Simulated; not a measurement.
# Sc on Nb(100): change of the work function, part 4 of 5

Aim: the work function of Nb(100) at several coverages of Sc (bridge site), and the dipole that each adsorbate carries.

Plane-wave DFT, PBEsol, built-in PAW.

So far, work function, upper face (eV): step 2 (the clean slab) 3.67; step 3 (21 atoms, coverage 0.25 ML, cell 2x2) 3.09; step 4 (22 atoms, coverage 0.5 ML, cell 2x2) 2.79; step 5 (6 atoms, coverage 1 ML, cell 1x1) 3.66.

## (7) The slab at 0.25 ML, atoms frozen

This step: plane-wave DFT, PBEsol, built-in PAW.

System of this step: Sc/Nb(100). The cell holds 21 atoms: 20 Nb and 1 Sc. Its edges and angles: a = 6.600 Å, b = 6.600 Å, c = 27.411 Å, α = 90.0°, β = 90.0°, γ = 90.0°. Vacuum lies along c.

To see where the charge goes, the covered slab, the bare substrate and the adsorbate layer are each run at the same frozen positions and on the same grid.

input.yaml

```yaml
crystal:
  lattice:
    - [6.6, 0.0, 0.0]
    - [0.0, 6.6, 0.0]
    - [0.0, 0.0, 27.4105753592]
  atoms:
    - { symbol: Nb, position: [0.0, 0.0, 0.3283404264] }
    - { symbol: Nb, position: [0.25, 0.25, 0.3885361712] }
    - { symbol: Nb, position: [0.0027111178, 0.0, 0.4457966113] }
    - { symbol: Nb, position: [0.25, 0.2506742641, 0.5108845354] }
    - { symbol: Nb, position: [-0.0341569444, 0.0, 0.5580715394] }
    - { symbol: Nb, position: [0.0, 0.5, 0.3283404264] }
    - { symbol: Nb, position: [0.25, 0.75, 0.3885361712] }
    - { symbol: Nb, position: [0.0047469116, 0.5, 0.4473894848] }
    - { symbol: Nb, position: [0.25, 0.7493257359, 0.5108845354] }
    - { symbol: Nb, position: [0.0021684269, 0.5, 0.5613859573] }
    - { symbol: Nb, position: [0.5, 0.0, 0.3283404264] }
    - { symbol: Nb, position: [0.75, 0.25, 0.3885361712] }
    - { symbol: Nb, position: [0.4972888822, 0.0, 0.4457966113] }
    - { symbol: Nb, position: [0.75, 0.2579101873, 0.5051791083] }
    - { symbol: Nb, position: [0.5341569444, 0.0, 0.5580715394] }
    - { symbol: Nb, position: [0.5, 0.5, 0.3283404264] }
    - { symbol: Nb, position: [0.75, 0.75, 0.3885361712] }
    - { symbol: Nb, position: [0.4952530884, 0.5, 0.4473894848] }
    - { symbol: Nb, position: [0.75, 0.7420898127, 0.5051791083] }
    - { symbol: Nb, position: [0.4978315731, 0.5, 0.5613859573] }
    - { symbol: Sc, position: [0.25, 0.0, 0.6217744495] }
kpoints:
  mp_grid: { grid: [5, 5, 1] }
hamiltonian:
  xc: pbesol
scf:
  occupations: { method: fermi_dirac, width: 0.1 }
  convergence: { dr2_threshold: 1.0e-08 }
efield:
  axis: 3
  dipole_correction: true
  ramp_position: 0.97
  ramp_width: 0.06
output:
  write_potential: true
  write_density: true
  volumetric_format: npy
```

The run is started by

```console
> dft run input.yaml --threads 4 --pin off --max-ram 12288MiB --backend cpu --events-out ev --progress --plain --runs-dir out
```

Numbers of over 12 decimals in the logs are rounded to 6 here.

The program printed:

```text
[...]
Crystal: 21 atoms, lattice volume = 1194.005 Å³
Basis set: ecut = 420 eV, 23283 PW (Γ)
Bands: 163, of which v1, the nominal top of the filled ones, is band 136 counted from 1 (135 counted from 0)
Symmetry: 4 space group operations
[...]
k-points: 9 of 25
[...]
SCF iter   1: F=—  HF=-92005.813685 eV  |F-HF|=—  |Δ(HF+E_count)|=         —  Δρ=9.84e-3  dr2=2.32e1  ethr=1.77e-3  p=0.180 e·Å  D=2.73e-2 V/Å  ΔV_dip=-0.75 eV  dr2_dipole=5.34e0  V_vac-E_F(+/−)=3.46/4.21 eV  ⟨swp⟩=10.9  Hψ=7320  notcnv=0
[...]
SCF iter  11: F=-92005.274070 eV  HF=-92005.274070 eV  |F-HF|=1.50e-9  |Δ(HF+E_count)|=   2.05e-8  Δρ=2.65e-7  dr2=1.58e-9  ethr=3.69e-12  p=0.173 e·Å  D=2.62e-2 V/Å  ΔV_dip=-0.72 eV  dr2_dipole=5.74e-12  V_vac-E_F(+/−)=3.09/3.80 eV  ⟨swp⟩=10.3  Hψ=3799  notcnv=0
SCF 1 converged in 11 iterations: F = -92005.274070 eV  dr2 = 1.58e-9
[...]
SCF converged after 11 iterations
Free energy (F): -92005.274070 eV
[...]
Internal energy: -92004.390325 eV  (E = F + TS)
E sigma→0 (E₀):  -92004.832198 eV
Entropy (-TS):   -0.883745 eV (-42.083 meV/atom)
Fermi energy:    3.343286 eV
Dipole field:    D = 0.026247 V/Å  (p = 0.173189 e·Å, saw-weighted, corrected)
Work function:   Φ+ = 3.0855 eV   Φ− = 3.8049 eV
[...]
--- Band table (eV; the first three rows and the last of 9) ---
  k-point 0: bands = [... 132 lower, 3.4422, 3.4721, 3.5289, 3.5912, 3.5923, 3.6749, 3.7530, 3.7636, ... 23 higher]
  k-point 1: bands = [... 132 lower, 3.2817, 3.2974, 3.3825, 3.4740, 3.5823, 3.6908, 3.7026, 3.8344, ... 23 higher]
  k-point 2: bands = [... 132 lower, 3.1539, 3.2241, 3.3601, 3.4068, 3.4299, 3.4767, 3.5301, 3.8245, ... 23 higher]
  k-point 8: bands = [... 132 lower, 2.6767, 2.8762, 2.9177, 2.9633, 3.2153, 3.3490, 3.4589, 3.5421, ... 23 higher]
```

Elapsed: 2.1 min, on 4 threads of Intel Xeon Platinum 8259CL at 2.50GHz (Skylake/Cascade Lake), shared host; peak memory 4.4 GiB.

The column dr2 measures how far the density is from self-consistency, as an energy; F and HF (Harris–Foulkes) agree once it is small.

This step gave:

```
energy at zero smearing        : -92004.8322 eV
work function, upper face      : 3.085 eV
work function, lower face      : 3.805 eV
dipole along the normal        : 0.1732 e·Å
step between the vacuum levels : -0.7194 eV
```

The work function of the upper face is 3.09 eV.

## (8) The substrate of the 0.25 ML cell alone

System of this step: Sc/Nb(100), substrate alone, atoms held. The cell holds 20 atoms: 20 Nb. Cell: a = 6.600 Å, b = 6.600 Å, c = 27.411 Å, α = 90.0°, β = 90.0°, γ = 90.0°. Vacuum lies along c.

The second part, atoms unmoved.

Changes to input.yaml since step 7:

```diff
@@ -26,3 +26,2 @@
     - { symbol: Nb, position: [0.4978315731, 0.5, 0.5613859573] }
-    - { symbol: Sc, position: [0.25, 0.0, 0.6217744495] }
 kpoints:
```

The program printed:

```text
[...]
Crystal: 20 atoms, lattice volume = 1194.005 Å³
Basis set: ecut = 420 eV, 23283 PW (Γ)
Bands: 156, of which v1, the nominal top of the filled ones, is band 130 counted from 1 (129 counted from 0)
Symmetry: 4 space group operations
[...]
k-points: 9 of 25
[...]
SCF iter   1: F=—  HF=-89894.652140 eV  |F-HF|=—  |Δ(HF+E_count)|=         —  Δρ=7.78e-3  dr2=1.00e1  ethr=1.77e-3  p=-0.036 e·Å  D=-5.49e-3 V/Å  ΔV_dip=0.15 eV  dr2_dipole=6.01e-1  V_vac-E_F(+/−)=4.26/4.11 eV  ⟨swp⟩=11.2  Hψ=7080  notcnv=0
[...]
SCF iter  11: F=-89894.281272 eV  HF=-89894.281272 eV  |F-HF|=1.16e-9  |Δ(HF+E_count)|=   1.60e-8  Δρ=2.64e-7  dr2=2.08e-9  ethr=3.85e-12  p=0.024 e·Å  D=3.59e-3 V/Å  ΔV_dip=-0.10 eV  dr2_dipole=2.81e-10  V_vac-E_F(+/−)=3.71/3.80 eV  ⟨swp⟩=9.9  Hψ=3373  notcnv=0
SCF 1 converged in 11 iterations: F = -89894.281272 eV  dr2 = 2.08e-9
[...]
SCF converged after 11 iterations
Free energy (F): -89894.281272 eV
[...]
Internal energy: -89893.446436 eV  (E = F + TS)
E sigma→0 (E₀):  -89893.863854 eV
Entropy (-TS):   -0.834836 eV (-41.742 meV/atom)
Fermi energy:    2.872441 eV
Dipole field:    D = 0.003604 V/Å  (p = 0.023782 e·Å, saw-weighted, corrected)
Work function:   Φ+ = 3.7056 eV   Φ− = 3.8044 eV
[...]
--- Band table (eV; the first three rows and the last of 9) ---
  k-point 0: bands = [... 126 lower, 2.9879, 3.0100, 3.0824, 3.0841, 3.0978, 3.1383, 3.2556, 3.2693, ... 22 higher]
  k-point 1: bands = [... 126 lower, 2.8076, 2.8093, 2.8794, 2.9550, 3.0032, 3.1133, 3.2463, 3.3710, ... 22 higher]
  k-point 2: bands = [... 126 lower, 2.6997, 2.7534, 2.7960, 2.8639, 2.9026, 2.9599, 3.0141, 3.1896, ... 22 higher]
  k-point 8: bands = [... 126 lower, 2.1419, 2.2981, 2.3033, 2.5001, 2.5168, 2.6416, 2.9258, 3.1013, ... 22 higher]
```

Wall time 2 min (4 threads); peak memory 4.1 GiB.

This step gave:

```
energy at zero smearing        : -89893.8639 eV
work function, upper face      : 3.706 eV
work function, lower face      : 3.804 eV
dipole along the normal        : 0.02378 e·Å
step between the vacuum levels : -0.09879 eV
```

The work function of the upper face is 3.71 eV.

## (9) The adsorbate layer of the 0.25 ML cell alone

System of this step: Sc/Nb(100), adsorbate layer alone, atoms held. The cell holds 1 atom: 1 Sc. Its edges and angles: a = 6.600 Å, b = 6.600 Å, c = 27.411 Å, α = 90.0°, β = 90.0°, γ = 90.0°. Vacuum lies along c.

The third part; a free layer of atoms may carry a moment, so spin is on.

input.yaml, the sections that differ from step 8:

```yaml
crystal:
  lattice:
    - [6.6, 0.0, 0.0]
    - [0.0, 6.6, 0.0]
    - [0.0, 0.0, 27.4105753592]
  atoms:
    - { symbol: Sc, position: [0.25, 0.0, 0.6217744495], spin: 1.0 }
magnetization:
  spin_polarized: true
# kpoints, hamiltonian, scf, efield, output: as in step 8
```

The program printed:

```text
[...]
Crystal: 1 atoms, lattice volume = 1194.005 Å³
Basis set: ecut = 420 eV, 23283 PW (Γ)
Bands: 10, of which v1, the nominal top of the filled ones, is band 6 counted from 1 (5 counted from 0)
Symmetry: 8 space group operations
k-points: 6 of 25
[...]
Starting moments: Σ|m| = 1 μB on 1 of 1 site
[...]
SCF iter   1: F=—  HF=-2106.905326 eV  |F-HF|=—  |Δ(HF+E_count)|=         —  Δρ=3.21e-4 (↑3.21e-4 ↓2.15e-4)  dr2=1.00e-3  dr2_m=6.50e-4  M=1.048 μB ∫|m|=1.050 μB  β_m=1.00  ethr=8.89e-6  p=-0.000 e·Å  D=-8.35e-9 V/Å  ΔV_dip=0.00 eV  dr2_dipole=4.35e-14  V_vac-E_F(+/−)=3.63/3.63 eV  ⟨swp⟩=2.7  Hψ=2157  notcnv=0
[...]
automatic band count: the SCF goes on with 14 bands, as 10 were too few: the levels above may hold too much charge
[...]
spin=Collinear: Resta preconditioning applied to the charge; magnetization (m = ρ↑ − ρ↓) channel mixes plain (no charge-response kernel on spin).
SCF iter   2: F=—  HF=-2106.907399 eV  |F-HF|=—  |Δ(HF+E_count)|=   2.07e-3  Δρ=1.38e-4 (↑1.38e-4 ↓9.66e-5)  dr2=7.36e-4  dr2_m=2.68e-5  M=1.060 μB ∫|m|=1.064 μB  β_m=1.00  ethr=8.89e-6  p=-0.000 e·Å  D=-2.42e-8 V/Å  ΔV_dip=0.00 eV  dr2_dipole=8.83e-14  V_vac-E_F(+/−)=3.63/3.63 eV  ⟨swp⟩=2.5  Hψ=234  notcnv=0  κ⁻¹=1.0e0(r=1)
density mixer auto → broyden: gapped, with many states about μ (density of states about μ 2.59 of a free-electron gas's, 38 screened modes)
SCF iter   3: F=—  HF=-2106.908576 eV  |F-HF|=—  |Δ(HF+E_count)|=   1.18e-3  Δρ=1.31e-4 (↑1.31e-4 ↓7.61e-5)  dr2=3.51e-4  dr2_m=2.03e-5  M=1.066 μB ∫|m|=1.070 μB  β_m=1.00  ethr=6.69e-6  p=-0.000 e·Å  D=-6.14e-8 V/Å  ΔV_dip=0.00 eV  dr2_dipole=2.62e-13  V_vac-E_F(+/−)=3.62/3.62 eV  ⟨swp⟩=2.5  Hψ=239  notcnv=0  κ⁻¹=1.7e-1(r=2)
[...]
SCF iter  22: F=-2106.926062 eV  HF=-2106.926062 eV  |F-HF|=2.00e-9  |Δ(HF+E_count)|=   3.29e-9  Δρ=1.94e-7 (↑1.94e-7 ↓1.80e-7)  dr2=4.65e-10  dr2_m=2.42e-10  M=1.108 μB ∫|m|=1.116 μB  ethr=6.74e-11  p=-0.000 e·Å  D=-2.60e-7 V/Å  ΔV_dip=0.00 eV  dr2_dipole=1.06e-16  V_vac-E_F(+/−)=3.63/3.63 eV  ⟨swp⟩=2.3  Hψ=503  notcnv=0
SCF 1 converged in 22 iterations: F = -2106.926062 eV  dr2 = 4.65e-10
[...]
Bands: 14, of which v1, the nominal top of the filled ones, is band 6 counted from 1 (5 counted from 0)
Symmetry: 2 space group operations
k-points: 9 of 25 (time reversal used)
[...]
Starting moments: Σ|m| = 1 μB on 1 of 1 site; this step starts from the density that it was given
[...]
SCF iter   1: F=—  HF=-2106.926062 eV  |F-HF|=—  |Δ(HF+E_count)|=         —  Δρ=1.94e-7 (↑1.94e-7 ↓1.80e-7)  dr2=4.69e-10  dr2_m=2.42e-10  M=1.108 μB ∫|m|=1.116 μB  ethr=4.26e-12  p=-0.000 e·Å  D=-2.60e-7 V/Å  ΔV_dip=0.00 eV  dr2_dipole=9.65e-17  V_vac-E_F(+/−)=3.63/3.63 eV  ⟨swp⟩=1.0  Hψ=1629  notcnv=0
efield: sawtooth ramp at fractional position 0.9700 (kept from the solve that this one continues, or follows in the run), width 0.0600; the density the first Hamiltonian is built on has a dipole p = -0.000 e·Å; the dipole correction subtracts the counter field D = -2.60e-7 V/Å, which shifts the + side's vacuum level by +0.00 eV against the − side's; the planar-averaged density in the ramp window peaks in size at 8.2e-8 e/Å³
[...]
SCF iter   2: F=—  HF=-2106.960951 eV  |F-HF|=—  |Δ(HF+E_count)|=   3.49e-2  Δρ=4.30e-3 (↑4.30e-3 ↓5.35e-4)  dr2=1.78e-1  dr2_m=4.22e-2  M=1.033 μB ∫|m|=1.047 μB  ethr=9.09e-6  p=0.000 e·Å  D=3.26e-7 V/Å  ΔV_dip=-0.00 eV  dr2_dipole=6.21e-13  V_vac-E_F(+/−)=3.40/3.40 eV  ⟨swp⟩=1.0  Hψ=1612  notcnv=0
[...]
SCF iter   4: F=—  HF=-2106.926062 eV  |F-HF|=—  |Δ(HF+E_count)|=   3.22e-4  Δρ=4.72e-6 (↑4.72e-6 ↓2.86e-6)  dr2=2.17e-6  dr2_m=4.08e-8  M=1.108 μB ∫|m|=1.116 μB  ethr=1.29e-6  p=0.000 e·Å  D=7.55e-5 V/Å  ΔV_dip=-0.00 eV  dr2_dipole=2.10e-7  V_vac-E_F(+/−)=3.63/3.63 eV  ⟨swp⟩=1.0  Hψ=581  notcnv=0
an SCF along what the orbitals of the run's state read of its open shells (or to have them read: on a GPU, or by another smearing), with 6 of the crystal's symmetry operations given up (9 k-points in place of 6), reached no lower state that the run goes on to. This is no proof of a minimum
[...]
SCF iter   3: F=—  HF=-2106.925193 eV  |F-HF|=—  |Δ(HF+E_count)|=   2.69e-4  Δρ=5.79e-5 (↑5.79e-5 ↓1.46e-5)  dr2=2.20e-5  dr2_m=1.18e-5  M=1.106 μB ∫|m|=1.116 μB  ethr=9.09e-6  p=-0.000 e·Å  D=-2.74e-5 V/Å  ΔV_dip=0.00 eV  dr2_dipole=2.58e-8  V_vac-E_F(+/−)=3.62/3.62 eV  ⟨swp⟩=1.0  Hψ=657  notcnv=0
[...]
at 5 of the mixer's solves, the last at iteration 9, it left a direction of its history that read negative out of its fit and stepped the other way along it
[...]
this state was not tested for a lower state beside it, because the mixer in use, unlike msr1, does not test its closes by its own steps (another_mixer; see scf.mixing.algorithm and scf.lower_state_search)
SCF converged after 22 iterations
Magnetization: 1.1080 μB (6.0540 up, 4.9460 down)
Absolute magnetization: 1.1163 μB (∫|ρ↑−ρ↓|, with the PAW one-centre terms)
[...]
Per-site moments (μB) at R_I (Å): [(1.107201, 2.7225)]
Free energy (F): -2106.926062 eV
[...]
Internal energy: -2106.731173 eV  (E = F + TS)
E sigma→0 (E₀):  -2106.828617 eV
Entropy (-TS):   -0.194889 eV (-194.889 meV/atom)
Fermi energy:    -3.283228 eV
Dipole field:    D = -0.000000 V/Å  (p = -0.000002 e·Å, saw-weighted, corrected)
Work function:   Φ+ = 3.6261 eV   Φ− = 3.6261 eV
[...]
--- Band table (eV; the first three rows and the last of 12) ---
  k-point 0 ↑: bands = [... 2 lower, -33.3354, -33.3226, -4.1798, -3.3203, -3.3014, -2.9087, -2.9087, -2.9035, ... 4 higher]
  k-point 1 ↑: bands = [... 2 lower, -33.3354, -33.3226, -4.1113, -3.3086, -3.2936, -2.9202, -2.9117, -2.9078, ... 4 higher]
  k-point 2 ↑: bands = [... 2 lower, -33.3354, -33.3226, -3.9857, -3.3023, -3.2510, -2.9378, -2.9246, -2.9063, ... 4 higher]
  k-point 5 ↓: bands = [... 2 lower, -32.5531, -32.5224, -3.4251, -2.5186, -2.4790, -2.4777, -2.1542, -2.1376, ... 4 higher]
```

Run time: 96 s. Hardware: 4 threads; peak memory 1.4 GiB.

Numbers from this step:

```yaml
energy_at_zero_smearing: -2106.8286 eV
total_moment: 1.108 μB
site_moments: 1.107 μB
work_function_upper_face: 3.626 eV
dipole_along_the_normal: -1.75e-6 e·Å
```

Site moment by atom:

```csv
atom,site moment (μB)
Sc1,1.11
```

The free layer carries a moment of 1.1 μB a cell.

## (10) Where the charge went at 0.25 ML

This step: plane-wave DFT, PBEsol, built-in PAW; density difference on adsorption.

The densities of the parts are taken from that of the whole and averaged over planes; the first moment of what is left gives the step in the potential.

This step gave:

```
largest charge moved                 : 0.005586 e/Å²
potential step from the moved charge : -0.6208 eV
```

The electron density difference oscillates, so the rows of the table below give means over windows of 1.86 Å about each position, cut where the curve ends. Its maxima inside the range that stand out by 2 % of the span (Å: e/Å³): 12.8: 0.00124, 14.7: -6.6e-4, 16.6: 0.0104, 17.4: 0.00552. Its minima: 10.3: -2.3e-4, 14.0: -0.00290, 15.1: -0.00338, 17.0: 8.0e-4, 18.3: -0.00459.

Planar mean, whole system less its parts. Electron density difference against z; means over each step:

```csv
z (Å),electron density difference (e/Å³)
2.79,8.5e-8
4.65,2.4e-6
6.51,1.9e-5
8.37,-3.6e-5
10.23,-2.6e-5
12.09,3.7e-4
13.95,-0.00153
15.81,0.00246
17.67,4.3e-5
19.53,-0.00128
21.39,-3.3e-5
23.25,-4.0e-7
```

Planar mean, whole system less its parts. Electrons moved below z against z:

z (Å), electrons moved below z (e/Å²) and a bar from the least value:
```
        4    0.00000 #############
        5    0.00000 #############
        6    0.00001 #############
        7    0.00003 #############
        8    0.00002 #############
        9   -0.00003 #############
       10    0.00001 #############
       11   -0.00008 #############
       12   -0.00003 #############
       13    0.00067 ###############
       14   -0.00082 ##########
       15   -0.00260 ###
       16   -0.00356 
       17    0.00349 ##########################
       18    0.00472 ##############################
       19    0.00108 #################
       20    0.00014 #############
       21    0.00002 #############
       22    0.00000 #############
       23    0.00000 #############
```

(Part 4 of 5 ends here.)

[Logs are printed without paths, hosts, clocks, repeated set-up lines and the standing remarks that a program may print on its own settings, such as how far it seeks lower states.]

[Hosts, paths, dates, database ids (printed as entryN), source tags and the programs' standing remarks are cut or masked in the printed files.]

[Maps of the electrostatic potential energy from the program leave out the sawtooth potential of an applied field or a dipole correction, so their vacuum need not be flat; planar profiles and work functions include it.]
